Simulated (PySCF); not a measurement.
Gas-phase reaction: 2 SiH2 + 2 C3H8 → 2 CH3SiH3 + C4H8 (cyclic)

Computed with PySCF and rigid-rotor harmonic-oscillator thermochemistry at 1 bar. † marks an energy on the PBE0/def2-TZVP geometry and frequencies; other levels use their own. 6-31G* has spherical d functions here. All species are closed-shell singlets. The harmonic model lacks anharmonicity and excited electronic states, which grow with temperature; levels with a mode under 35 cm⁻¹ are left out. Internal rotation in C3H8, CH3SiH3 is treated as a harmonic vibration of one conformer, which makes the entropy rough.

ΔH° and ΔS° at 298 K: BLYP/def2-TZVP† -313 kJ, -178 J/K; HF/6-31G* -303 kJ, -178 J/K; HF/def2-TZVP† -326 kJ, -178 J/K; PBE/def2-SVP -357 kJ, -176 J/K; PBE0/def2-TZVP -373 kJ, -178 J/K.

**Question.** With the heat capacities included, give log10 K (1 bar) at 500, 1400, 1600, 1800, 2500 K from BLYP/def2-TZVP†, HF/6-31G*, HF/def2-TZVP†, PBE/def2-SVP, PBE0/def2-TZVP.

**Answer.** 
| T (K) | BLYP/def2-TZVP† | HF/6-31G* | HF/def2-TZVP† | PBE/def2-SVP | PBE0/def2-TZVP |
|---|---|---|---|---|---|
| 500 | 23.4 | 22.4 | 24.8 | 28.2 | 29.7 |
| 1400 | 2.8 | 2.4 | 3.3 | 4.6 | 5.1 |
| 1600 | 1.4 | 1.0 | 1.9 | 3.0 | 3.4 |
| 1800 | 0.4 | 0.0 | 0.8 | 1.8 | 2.1 |
| 2500 | -1.9 | -2.2 | -1.6 | -0.8 | -0.6 |
